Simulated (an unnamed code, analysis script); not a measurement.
## Collinear and non-collinear states of CaMn2P2: cost of one run

unnamed code; unnamed-code DFT on spinors from a typed pattern of moment directions; PBEsol, PAW set soft_1; PAW set soft_1. The cell holds 10 atoms.

input.yaml

```yaml
crystal:
  lattice:
    - [3.7945547274, 0.0, 0.0]
    - [-1.8972773637, 3.28618079, 0.0]
    - [0.0, 0.0, 13.563488]
  atoms:
    - { symbol: Ca, position: [0.0, 0.0, 0.0] }
    - { symbol: Ca, position: [0.0, 0.0, 0.5] }
    - { symbol: Mn, position: [0.33333333, 0.66666667, 0.308325], spin: 1.8, spin_axis: [0.0, 0.0, 1.0] }
    - { symbol: Mn, position: [0.33333333, 0.66666667, 0.808325], spin: 1.8, spin_axis: [0.0, 0.0, 1.0] }
    - { symbol: Mn, position: [0.66666667, 0.33333333, 0.191675], spin: 1.8, spin_axis: [0.0, 0.0, -1.0] }
    - { symbol: Mn, position: [0.66666667, 0.33333333, 0.691675], spin: 1.8, spin_axis: [0.0, 0.0, -1.0] }
    - { symbol: P, position: [0.66666667, 0.33333333, 0.3590025] }
    - { symbol: P, position: [0.66666667, 0.33333333, 0.8590025] }
    - { symbol: P, position: [0.33333333, 0.66666667, 0.1409975] }
    - { symbol: P, position: [0.33333333, 0.66666667, 0.6409975] }
kpoints:
  mp_grid: { grid: [12, 12, 3] }
hamiltonian:
  xc: pbesol
  pseudopotentials: { kind: paw, paw: { folder: soft_1 }, xc_functional: pbe }
scf:
  occupations: { method: fermi_dirac, width: 0.05 }
  max_iter: 120
  convergence: { dr2_threshold: 1.0e-08 }
  lower_state_search: "off"
basis:
  ecutwfc: 420.0
magnetization:
  noncollinear: true
```

On the command line:

```bash
$ dft run input.yaml --threads 2 --pin off --max-ram 5632MiB --backend cpu --events-out ev --progress --plain --runs-dir out
```

For reference, a run of the same kind (10 atoms, 93 k-points, 120 bands, 3,321 plane waves and two-component spinors; 63 SCF cycles) took 18 min and 2.7 GiB on the same hardware.

Q: Estimate wall time and peak memory on 2 threads of Arm Neoverse V2, shared host.

A cutoff of 420 eV is a sphere of radius 10.5 Å⁻¹, so a cell of 169 Å³ holds about V·G³/6π² = 3,305 plane waves. Symmetry cuts the 12×12×3 mesh from 432 to 50 points. The run has 50 k-points, 120 bands, 3,321 plane waves and two-component spinors. Taking the work of a cycle as k-points × spins × bands × plane waves, that is 0.54 times the reference, or 9.9 min at the reference's 63 cycles. The run needed 20 SCF cycles, which makes it about 3.1 min. One copy of the wavefunctions takes 0.59 GiB at 16 bytes a coefficient, against 1.1 GiB in the reference; grids, projectors and work arrays come on top. Measured: about 3.2 min, with a peak of 1.8 GiB. The estimate holds within 25 %.

[Logs and program files are shortened in this print: banners, set-up blocks, solver, clock and traceback lines can be left out without a mark of their own.]

[Logs are printed without paths, hosts, clocks, repeated set-up lines and the standing remarks that a program may print on its own settings, such as how far it seeks lower states.]

[Hosts, paths, dates, database ids (printed as entryN), source tags and the programs' standing remarks are cut or masked in the printed files.]
